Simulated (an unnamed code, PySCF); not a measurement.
B(AsH2)(OMe)2 (C2H8AsBO2), SMILES O(B([AsH2])OC)C.

The structure is a stationary point at r2SCAN-D4/def2-SVP. The values are those of a single conformer.

Vertical ionisation energy (IE) and electron affinity (EA) in eV. Rows of orbital energies are one-electron estimates. Where ΔSCF, EOM or ADC give a negative EA the extra electron is unbound and the value depends on the basis.

```csv
level,IE,EA
"−ε(HOMO), −ε(LUMO), PBE0/def2-TZVP (PySCF)",7.09,-0.37
"ΔSCF, CAM-B3LYP/def2-SVPD (unnamed code), final states of multiplicity 2 and 2",9.33,-1.28
```

Problem. What vertical singlet–triplet gap does ΔSCF give with CAM-B3LYP/def2-SVPD (unnamed code)? (Estimate from the structure and the level; the computed values follow.)

Solution. 5.58 eV (triplet above singlet where positive).
